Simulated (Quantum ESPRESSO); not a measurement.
Field gradients of K2LiAsF6 from the PAW reconstruction of the field gradient on a scalar-relativistic PBE ground state (a modified build of Quantum ESPRESSO, JTH datasets). The input of pw.x:

```
&CONTROL
  calculation = 'scf'
  prefix = 'x'
  pseudo_dir = './pseudo'
  outdir = './out'
  tprnfor = .true.
/
&SYSTEM
  ibrav = 0
  nat = 10
  ntyp = 4
  ecutwfc = 45
  ecutrho = 180
  occupations = 'fixed'
  nbnd = 43
/
&ELECTRONS
  conv_thr = 1e-11
/
ATOMIC_SPECIES
K 39.098 K.GGA_PBE-JTH.UPF
Li 6.940 Li.GGA_PBE-JTH.UPF
As 74.922 As.GGA_PBE-JTH.UPF
F 18.998 F.GGA_PBE-JTH.UPF
CELL_PARAMETERS angstrom
   -0.000000000000     4.130676000000     4.255848000000
    4.130676000000    -0.000000000000     4.255848000000
    4.130676000000     4.130676000000     0.000000000000
ATOMIC_POSITIONS crystal
K      0.750000000000     0.750000000000     0.750000000000
K      0.250000000000     0.250000000000     0.250000000000
Li     0.500000000000     0.500000000000     0.500000000000
As     0.000000000000     0.000000000000    -0.000000000000
F      0.749515307600     0.250484692400     0.250484692400
F      0.250484692400     0.749515307600     0.749515307600
F      0.250484692400     0.749515307600     0.250484692400
F      0.749515307600     0.250484692400     0.749515307600
F      0.244512895600     0.244512895600     0.755487104400
F      0.755487104400     0.755487104400     0.244512895600
K_POINTS automatic
5 5 5 0 0 0
```
The cell was made here from a computed Materials Project entry: strained by +2 % along the cube axis and by -1 % across it, atoms relaxed (PBE without dispersion, pw.x of Quantum ESPRESSO, symmetry kept). The parent is K2LiAsF6 in Fm-3m; whether this form has been observed was not checked. Stability against distortions was not tested.

Vzz is the sum of three terms, each taken along its main axis: the smooth valence density, the ions (nucleus and frozen core) with the augmentation charges of all other spheres, and the all-electron minus smooth density in the atom's own sphere. The split hangs on the datasets.  Cores are frozen. Against all-electron runs on small test molecules, this scheme's |Vzz| missed by −6 to +4 % (−29 % in KF) on F.

```json
[
 {"site": "F1 (atoms 5, 6, 7, 8)", "smooth valence density": "-0.056", "ions and other spheres": "0.208", "own sphere": "…", "Vzz (a.u.)": "…"},
 {"site": "F2 (atoms 9, 10)", "smooth valence density": "-0.040", "ions and other spheres": "0.190", "own sphere": "…", "Vzz (a.u.)": "…"}
]
```

Question: Some entries are withheld; supply them.

Answer: 
- F1 (atoms 5, 6, 7, 8), own sphere: 0.682
- F1 (atoms 5, 6, 7, 8), Vzz (a.u.): 0.834
- F2 (atoms 9, 10), own sphere: 0.675
- F2 (atoms 9, 10), Vzz (a.u.): 0.825
